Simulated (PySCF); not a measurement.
ReO2F, SMILES [O]=[Re](=[O])[F] (connectivity only; charge and spin as stated), neutral, multiplicity 3. The structure is a stationary point at B3LYP-D3(BJ)/def2-TZVP. The multiplicity is an assumed one; other spin states were not compared. The def2 effective core potentials stand for the cores of Re; spin–orbit coupling is left out.

Computed with B3LYP-D3(BJ)/def2-TZVP run with PySCF.

Harmonic wavenumbers (cm⁻¹): 114, 169, 294, 665, 965, 1036. Rotational constants (GHz): 7.052, 5.674, 3.144; symmetry number 2.

### Question
Work out the zero-point energy and the ideal-gas rigid-rotor harmonic-oscillator thermochemistry at 298.15 K and 1 atm.

### Answer
ZPE = ½ Σ hcν = ½ × 3243 cm⁻¹ = 4.64 kcal/mol. H − E(el) = 8.23 kcal/mol. Entropy in cal/(mol K): translation 42.29, rotation 23.97, vibration 7.63, spin 2.18, total 76.08. G − E(el) = -14.45 kcal/mol. Cp = 15.11 cal/(mol K). Modes under 150 cm⁻¹ make the vibrational entropy uncertain.
